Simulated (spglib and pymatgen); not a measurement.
The cell below is in an arbitrary setting: basis, origin, orientation and order of atoms are not standard.

```xyz
9
Lattice="-3.7001 6.4087 0.0000 0.0000 0.0000 4.1424 3.7001 6.4087 4.1424" Properties=species:S:1:pos:R:3 pbc="T T T"
Ir    -2.1770     6.5937     4.6622
Ir     1.5231     4.4576     2.5910
Ir     1.5231     8.7300     4.6622
Sm     3.0421     7.0886     6.7334
Sm    -1.5150     4.4576     2.5910
Sm    -0.6580     8.2352     2.5910
Sn     0.5915     6.0710     4.6622
Sn    -0.3140    10.8663     4.6622
Sn     0.5915     2.8441     4.6622
```

**Question.** Find the space group, the conventional cell and the occupied Wyckoff positions.

**Answer.** Hexagonal, point group -6m2, Pearson symbol hP9; the primitive cell holds 9 atoms. Sites, in one of the equivalent choices of origin:

Space group P-62m (No. 189); a = b = 7.4001 Å, c = 4.1424 Å, α = β = 90.00°, γ = 120.00°

| atom | site | symmetry | x | y | z |
|---|---|---|---|---|---|
| Sm | 3f | m2m | 0.0000 | 0.5895 | 0.0000 |
| Sn | 3g | m2m | 0.7482 | 0.7482 | 0.5000 |
| Ir | 2d | -6.. | 0.3333 | 0.6667 | 0.5000 |
| Ir | 1a | -62m | 0.0000 | 0.0000 | 0.0000 |

The structure is the DFT-relaxed one (GGA, GGA+U or r2SCAN) of Materials Project entry mp-1206857. Worked out with spglib and pymatgen to 0.01 Å.
